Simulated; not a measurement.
## CaCu3 (built on the sites of a database entry of MgAg3): a soft mode frozen in

Wanted: the energy along a soft mode of CaCu3 (built on the sites of a database entry of MgAg3) and the structure at the end.

Calculated with an electronic-structure code; DFT PBEsol, scalar-relativistic, plane waves, PAW.

This is a report of a sequence of runs, with most program output left out.

The structure was built from a prototype and need not be the compound's stable phase.

## (1) Starting point

It takes space group Pm-3m (No. 221, cubic). Conventional cell: a = 3.975 Å, b = 3.975 Å, c = 3.975 Å, α = 90.00°, β = 90.00°, γ = 90.00°. Ca has 12 Cu at 2.81 Å nearest. Nearest to Cu lie 8 Cu at 2.81 Å and 4 Ca at 2.81 Å. Farther neighbours are not listed.

## (2) The dispersion

The cell comes from relaxations at this level that are not shown. Stability and thermal properties need the whole zone. Linear response on a 2×2×2 q mesh gives force constants as far as a supercell of that size would.

Contents of input.yaml:

```yaml
crystal:
  lattice:
    - [3.9752433592, 0.0, 0.0]
    - [0.0, 3.9752433592, 0.0]
    - [0.0, 0.0, 3.9752433592]
  atoms:
    - { symbol: Ca, position: [0.0, 0.0, 0.0] }
    - { symbol: Cu, position: [0.0, 0.5, 0.5] }
    - { symbol: Cu, position: [0.5, 0.0, 0.5] }
    - { symbol: Cu, position: [0.5, 0.5, 0.0] }
kpoints:
  mp_grid: { grid: [10, 10, 10] }
hamiltonian:
  xc: pbesol
scf:
  occupations: { method: methfessel_paxton, width: 0.15 }
output:
  eigenvalues: true
phonons:
  method: dfpt
  qmesh: [2, 2, 2]
  temperatures: { t_max: 1000, t_step: 50 }
  qpath:
    path:
      - [[0.0, 0.0, 0.0], [0.0, 0.5, 0.0], [0.5, 0.5, 0.0], [0.0, 0.0, 0.0], [0.5, 0.5, 0.5], [0.0, 0.5, 0.0]]
      - [[0.5, 0.5, 0.5], [0.5, 0.5, 0.0]]
    npoints: 10
```

The run is started by

```sh
dft run input.yaml --threads 8 --pin off --max-ram 14336MiB --backend cpu --events-out ev --progress --plain --runs-dir out
```

Elapsed: 5 min, on 8 threads of Arm Neoverse N1, shared host; peak memory 1.7 GiB; 37 min of CPU time.

Numbers from this step:

- volume per atom: 15.70 Å³
- gap on the k-mesh: 0 eV
- sum-rule residual before enforcement: 3.71e-5 eV/Å²
- lowest frequency on the path: -61.56 cm⁻¹
- point group: m-3m
- highest frequency on the path or at a solved wavevector: 257.1 cm⁻¹
- highest optical mode at the zone centre (no LO-TO term): 250.2 cm⁻¹
- lowest optical zone-centre mode: -48.86 cm⁻¹
- lowest mode on the q mesh (acoustic modes at Γ apart): -61.56 cm⁻¹

Frequencies (cm⁻¹) solved at each irreducible wavevector; negative means imaginary. Frequencies by wavevector, by row:

```tsv
q in reciprocal lattice units	star	mode 1	mode 2	mode 3	mode 4	mode 10	mode 11	mode 12
0 0 0	1	-48.9	-48.9	-48.9	0	250.2	250.2	250.2
0 0 -0.5	3	-48.6	-48.6	-16.2	72.7	237.2	237.2	239.4
0 -0.5 -0.5	3	-51.6	-40.7	51.1	80.2	209.4	254.2	254.2
-0.5 -0.5 -0.5	1	-61.6	-61.6	-61.6	-57	257.1	257.1	257.1
```

Interpolated from a 2×2×2 q mesh, rough between the solved points. Phonon branches along the path, in cm⁻¹:

```tsv
point	branch 1	branch 2	branch 3	branch 4	branch 9	branch 10	branch 11	branch 12
Γ	-49	-49	-49	0	140	250	250	250
halfway	-47	-47	-33	49	137	244	244	246
X	-49	-49	-16	73	134	237	237	239
halfway	-50	-45	34	79	138	226	246	248
M	-52	-41	51	80	146	209	254	254
halfway	-48	-47	8	60	138	236	236	254
Γ	-49	-49	-49	0	140	250	250	250
halfway	-48	-48	27	46	139	223	252	252
R	-62	-62	-62	-57	146	257	257	257
halfway	-49	-49	25	39	140	234	250	252
X	-49	-49	-16	73	134	237	237	239
jump to R	-62	-62	-62	-57	146	257	257	257
halfway	-53	-50	23	23	146	239	256	256
M	-52	-41	51	80	146	209	254	254
```

Symmetry leaves 4 wavevectors to solve. The lowest mode among them, the acoustic zeros apart, lies at q = (-0.5, -0.5, -0.5) and is imaginary, 61.6i cm⁻¹, so the energy falls along it.

## (3) The mode frozen in, largest atomic shift 0 Å

The mode followed lies at q = (-0.5, -0.5, -0.5) with frequency 61.6i cm⁻¹ and is 3-fold degenerate, the softest among the wavevectors solved. At small amplitude the distorted cell has space group no. 74 by a symmetry search on the positions. The undistorted cell that holds it gives the zero of energy on the same k mesh.

System of this step: CaCu3 (built on the sites of a database entry of MgAg3). Symmetry: Pm-3m, No. 221, cubic system. Conventional cell: a = 3.975 Å, b = 3.975 Å, c = 3.975 Å, α = 90.00°, β = 90.00°, γ = 90.00°. Nearest to Ca lie 12 Cu at 2.81 Å. Nearest to Cu lie 8 Cu at 2.81 Å and 4 Ca at 2.81 Å. Farther neighbours are not listed.

Contents of input.yaml:

```yaml
crystal:
  lattice:
    - [3.9752433592, 3.9752433592, 0.0]
    - [3.9752433592, 0.0, 3.9752433592]
    - [3.9752433592, 0.0, -3.9752433592]
  atoms:
    - { symbol: Ca, position: [0.0, 0.0, 0.0] }
    - { symbol: Ca, position: [0.0, 0.5, 0.5] }
    - { symbol: Cu, position: [0.5, 0.0, 0.5] }
    - { symbol: Cu, position: [0.5, 0.5, 0.0] }
    - { symbol: Cu, position: [0.0, 0.5, 0.0] }
    - { symbol: Cu, position: [0.0, 0.0, 0.5] }
    - { symbol: Cu, position: [0.5, 0.0, 0.0] }
    - { symbol: Cu, position: [0.5, 0.5, 0.5] }
kpoints:
  mp_grid: { grid: [8, 8, 8] }
hamiltonian:
  xc: pbesol
scf:
  occupations: { method: methfessel_paxton, width: 0.15 }
output:
  forces: true
  stress: true
  eigenvalues: true
```

Elapsed: 4.8 s, on 8 threads; peak memory 0.82 GiB.

Numbers from this step:

```
pressure                         : -0.01112 GPa
energy from the undistorted cell : 0 meV/atom
```

The run ends at a pressure of -0.01 GPa.

## (4) The mode frozen in, largest atomic shift 0.32 Å

The atoms are moved along the unstable eigenvector, the largest shift by 0.32 Å, with the cell fixed.

input.yaml, the sections that differ from step 3:

```yaml
crystal:
  lattice:
    - [3.9752433592, 3.9752433592, 0.0]
    - [3.9752433592, 0.0, 3.9752433592]
    - [3.9752433592, 0.0, -3.9752433592]
  atoms:
    - { symbol: Ca, position: [0.0569208347, -0.0569208347, 0.0] }
    - { symbol: Ca, position: [-0.0569208347, 0.5569208347, 0.5] }
    - { symbol: Cu, position: [0.4443451487, 0.0556548513, 0.5] }
    - { symbol: Cu, position: [0.5556548513, 0.4443451487, 0.0] }
    - { symbol: Cu, position: [0.0, 0.4721725743, -0.0278274257] }
    - { symbol: Cu, position: [0.0, 0.0278274257, 0.5278274257] }
    - { symbol: Cu, position: [0.5, 0.0278274257, 0.0278274257] }
    - { symbol: Cu, position: [0.5, 0.4721725743, 0.4721725743] }
# kpoints, hamiltonian, scf, output: as in step 3
```

Wall time 17 s (8 threads); peak memory 1.2 GiB; 2.1 min of CPU time.

This step gave:

| Quantity | Value |
| --- | --- |
| pressure | 1.616 GPa |
| energy from the undistorted cell | -13.50 meV/atom |

The energy, extrapolated to zero smearing, is -13.50 meV/atom against the undistorted cell.

The run ends at a pressure of 1.62 GPa, with forces up to 0.031 eV/Å.

## (5) Energy along the mode, all amplitudes (two of the runs are shown above)

An imaginary frequency means negative curvature, so the energy should fall and then rise again as anharmonic terms take over.

This step gave:

| Property | Result |
| --- | --- |
| depth at the lowest point sampled | 13.50 meV/atom |
| largest atomic shift at that point | 0.32 Å |

Table of energy from the parent by largest atomic shift:

```tsv
largest atomic shift (Å)	energy from the parent (meV/atom)
0.000	0
0.040	-0.483
0.080	-1.87
0.140	-5.20
0.220	-10.3
0.320	-13.5
0.450	0.628
0.600	72.8
```

Displacement at unit largest shift by atom:

```tsv
atom	x (Å)	y (Å)	z (Å)	size
Ca1	0.000	0.707	-0.707	1.000
Ca2	0.000	-0.707	0.707	1.000
Cu3	0.000	-0.691	0.691	0.977
Cu4	0.000	0.691	-0.691	0.977
Cu5	-0.691	0.000	0.000	0.691
Cu6	0.691	0.000	0.000	0.691
Cu7	0.691	0.000	0.000	0.691
Cu8	-0.691	0.000	0.000	0.691
```

The lowest of the steps tried is at 0.32 Å, 13.5 meV/atom below the parent; the bottom of the well need not coincide with a step.

## (6) Relaxing from the distorted cell

Starting from the lowest point found, all atoms and the cell are let go, so that strain and other modes of the same symmetry can join in.

Edit input.yaml of step 4 so:

```diff
@@ -24 +24,6 @@
   eigenvalues: true
+relax:
+  adjacent_minimum: "off"
+  f_tol: 0.002
+  max_steps: 120
+  cell: { stress_tol: 0.03 }
```

Wall time 3.5 min (8 threads); peak memory 1.2 GiB.

Step by step:

```tsv
step	energy less that of the first step (eV)	largest force component (eV/Å)	pressure (GPa)	volume (Å³)
1	0.0000	0.0221	1.62	125.64
2	-0.0228	0.0492	-0.08	128.62
3	-0.0305	0.0333	-0.37	129.15
4	-0.0394	0.0221	-0.32	129.08
5	-0.0407	0.0093	0.04	128.69
6	-0.0413	0.0056	-0.02	128.69
7	-0.0413	0.0028	0.01	128.63
8	-0.0413	0.0001	0.00	128.65
9*	-0.0428	0.0005	0.02	128.65
10	-0.0428	0.0009	-0.03	128.74
11	-0.0428	0.0002	0.00	128.69
12*	-0.0428	0.0002	0.00	128.69
```

Relaxation steps marked * repeat the geometry before them on a plane-wave basis chosen anew for their cell, so energy and pressure can jump there.

The run keeps the 8 symmetry operations that it works with, so distortions that break them were not tested.

```tsv
conventional cell, symmetrised	before	after	change
a (Å)	5.622	5.506	-2.1 %
b (Å)	7.950	8.425	+6.0 %
c (Å)	5.622	5.549	-1.3 %
volume (Å³/atom)	15.70	16.09	+2.4 %
```

The atoms that moved most (Å, as changes of fractional coordinates times the final cell):

```tsv
atom	dx	dy	dz	length
Cu3	0.000	-0.078	0.078	0.110
Cu4	0.000	0.078	-0.078	0.110
Ca1	0.000	0.049	-0.049	0.069
Ca2	0.000	-0.049	0.049	0.069
Cu8	-0.017	0.000	0.000	0.017
Cu7	0.017	0.000	0.000	0.017
Cu6	0.017	0.000	0.000	0.017
Cu5	-0.017	0.000	0.000	0.017
```

This step gave:

* pressure: -2.46e-4 GPa
* volume per atom: 16.09 Å³

The distorted start has space group Imma; the relaxation ends in Imma.

## (7) The new phase in its own primitive cell

The relaxed structure is symmetrised, reduced to its primitive cell and relaxed tightly, as its phonons need.

Contents of input.yaml:

```yaml
crystal:
  lattice:
    - [-2.7528519509, 4.2124744948, 2.7743082107]
    - [2.7528519509, -4.2124744948, 2.7743082107]
    - [2.7528519509, 4.2124744948, -2.7743082107]
  atoms:
    - { symbol: Ca, position: [0.6805984346, 0.9305984346, 0.75] }
    - { symbol: Ca, position: [0.3194015654, 0.0694015654, 0.25] }
    - { symbol: Cu, position: [0.8255399123, 0.5755399123, 0.25] }
    - { symbol: Cu, position: [0.1744600877, 0.4244600877, 0.75] }
    - { symbol: Cu, position: [0.7798160623, 0.5, 0.7798160623] }
    - { symbol: Cu, position: [0.2201839377, 0.5, 0.2201839377] }
    - { symbol: Cu, position: [0.2201839377, 0.0, 0.7201839377] }
    - { symbol: Cu, position: [0.7798160623, 0.0, 0.2798160623] }
kpoints:
  mp_grid: { grid: [8, 8, 8] }
hamiltonian:
  xc: pbesol
scf:
  occupations: { method: methfessel_paxton, width: 0.15 }
output:
  forces: true
  stress: true
  eigenvalues: true
relax:
  adjacent_minimum: "off"
  f_tol: 0.001
  max_steps: 60
  cell: { stress_tol: 0.01 }
```

Wall time 37 s (8 threads); peak memory 1.2 GiB.

Little changed from the start: no atom moved by 0.005 Å and no cell edge by 0.1 %.

This step gave:

| Item | Value |
| --- | --- |
| pressure | -2.42e-4 GPa |

The largest force component left is 0.30 meV/Å and the pressure is 0.000 GPa, within the tolerances set. The cell now holds 16.09 Å³/atom.

## (8) Modes of the new phase, k-mesh 8×8×8

A relaxed structure may still be a saddle point, so its zone-centre modes are computed. No field response is asked, since the mesh shows no gap.

Edit input.yaml of step 7 so:

```diff
@@ -21,9 +21,4 @@
 output:
-  forces: true
-  stress: true
   eigenvalues: true
-relax:
-  adjacent_minimum: "off"
-  f_tol: 0.001
-  max_steps: 60
-  cell: { stress_tol: 0.01 }
+phonons:
+  method: dfpt
```

Wall time 18 min (8 threads); peak memory 7.3 GiB.

Numbers from this step:

```yaml
sum_rule_residual_before_enforcement: 1.10e-4 eV/Å²
point_group: mmm
highest_optical_mode_at_the_zone_centre_no_lo_to_term: 258.7 cm⁻¹
lowest_optical_zone_centre_mode: -63.59 cm⁻¹
```

Patterns of degenerate modes are one choice out of their space. Modes at Γ, with each element's share of the kinetic energy (negative means imaginary):

```tsv
mode	frequency (cm⁻¹)	symmetry	Ca %	Cu %
1	-63.6	B3g	23	77
2	-25.8	B3g	2	98
3	0.0	acoustic	17	83
4	0.0	acoustic	17	83
5	0.0	acoustic	17	83
6	55.9	B3u	8	92
7	59.6	B1g	0	100
8	83.8	B1u	11	89
9	94.8	Ag	25	75
10	109.8	B2g	15	85
11	120.7	B1g	0	100
12	122.3	B2u	22	78
13	125.5	B1u	3	97
14	127.7	B2g	10	90
15	137.9	Ag	0	100
16	144.4	B3u	7	93
17	150.7	Au	0	100
18	152.8	B3g	2	98
19	211.8	B3g	74	26
20	214.9	B3u	67	33
21	227.5	B2u	61	39
22	246.8	B1u	69	31
23	256.5	B2g	75	25
24	258.7	Ag	75	25
```

Displacements in mode 1 (-63.6 cm⁻¹), the largest set to 1:
```
Ca1  0.00  1.00  0.00
Ca2  0.00 -1.00  0.00
Cu3  0.00  0.16  0.00
Cu4  0.00 -0.16  0.00
Cu5 -0.49  0.00 -0.89
Cu6  0.49  0.00  0.89
Cu7 -0.49  0.00  0.89
Cu8  0.49  0.00 -0.89
```

Displacements in mode 23 (256.5 cm⁻¹), the largest set to 1:
```
Ca1 -1.00  0.00  0.00
Ca2  1.00  0.00  0.00
Cu3  0.34  0.00  0.00
Cu4 -0.34  0.00  0.00
Cu5  0.00 -0.22  0.00
Cu6  0.00  0.22  0.00
Cu7  0.00 -0.22  0.00
Cu8  0.00  0.22  0.00
```

Before it was imposed, the acoustic sum rule was missed by 1.1e-4 eV/Å². Small misses are needed for a sound result but don't prove that mesh and cutoff are converged. The lowest optical mode is imaginary, 63.6i cm⁻¹, so the energy falls along it.

## (9) Summary of results

* unstable mode of the parent: q = (-0.5, -0.5, -0.5), 62i cm⁻¹
* depth at the lowest point sampled: 13.5 meV/atom
* largest atomic shift at that point: 0.32 Å
* space group reached (within 0.01 Å): Imma
* energy gained over the parent (first relaxation, on the mesh of the frozen mode): 18.8 meV/atom
* volume per atom, phase reached: 16.1 Å³
* lowest optical zone-centre mode, phase reached: -63.6 cm⁻¹
* highest optical mode at the zone centre (no LO-TO term), phase reached: 259 cm⁻¹

What this shows: Along this mode the structure falls into Imma, 18.8 meV/atom below the parent. At the parent's cell the well is 13.50 meV/atom deep on the steps tried, with its lowest point at a shift of 0.32 Å. Relaxing atoms and cell changes the gain by +5.28 meV/atom against the lowest step (energies at zero smearing). The new phase still has an imaginary mode at the zone centre of its cell, so it is a saddle point on the way to a lower structure. Of the 5 patterns followed to their end from this parent, this one ends 75.8 meV/atom above the lowest, I4/mmm. Each path keeps the symmetry of its pattern, so a lower phase may lie along a pattern not tried. The q mesh stands for a supercell only 8.0 Å across, so branches between the solved wavevectors are rough. With no gap, or one that is small against the smearing, the frequencies hang on the k mesh and the smearing, most of all near Kohn anomalies. The phonon runs are without spin polarisation, although the cell has an odd electron count. The starting cell was built on a prototype and not taken from a measurement, so the phase need not exist.

[Logs are printed without paths, hosts, clocks, repeated set-up lines and the standing remarks that a program may print on its own settings, such as how far it seeks lower states.]

[Hosts, paths, dates, database ids (printed as entryN), source tags and the programs' standing remarks are cut or masked in the printed files.]
